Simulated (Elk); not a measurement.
Converging the basis cutoff: Si (R-3m, 2 atoms in the cell)

```
Si
1.0
    0.00000     2.70735     2.70735
    2.70735     0.00000     2.70735
    2.70735     2.70735     0.00000
Si
2
Direct
  0.00533   0.00533   0.00533
  0.25000   0.25000   0.25000
```

Level of theory: PBEsol, all-electron FP-LAPW, Elk's shipped species files, default APW+lo basis run with Elk.

Base settings: xctype = 22; swidth = 0.000367493 Ha; ngridk = 3 3 3; rmtscf = 0.92; maxscl = 100.

The second cell is the first with its lattice scaled by 0.98.

The mesh stays at the base's, so the ladder's end is converged at best in this setting alone.

Only quantities that move along the ladder and can be compared are tabulated; the gap is left out on so coarse a mesh.

The starting cell has typed, rounded lattice constants, without a prior relaxation at this level. Its lattice was rescaled by up to half a per cent. One atom was moved a little off its site on purpose. Values depend on the basis (sphere radii, cutoffs, local orbitals), which need not be converged.

```tsv
rgkmax	free energy less the last step's (meV/atom)	energy of the compressed cell less the first (meV/atom)
4.14	254.38	127.60
4.43	184.79	23.31
4.7	119.77	35.65
4.95	67.39	59.48
5.19	47.59	50.03
5.42	24.04	58.04
5.86	9.83	53.25
6.26	3.54	51.55
6.64	1.90	51.42
7.34	0.52	51.36
7.67	0.27	51.40
8.13	0.10	51.39
8.57	0.03	51.39
9.26	0.00	51.38
```

Coarsest rgkmax that holds the free energy within 5 meV/atom of the last step, with all finer ones: 6.26; the step before is off by 9.8 meV/atom.

Coarsest rgkmax that holds the energy of the compressed cell less the first within 0.2 meV/atom of the last step, with all finer ones: 6.26; the step before is off by 1.9 meV/atom.

The energy difference between the two cells stays within 1 meV/atom of the last step's from 6.26 on, the total only from 7.34 on: much of the error is common to both cells and cancels.
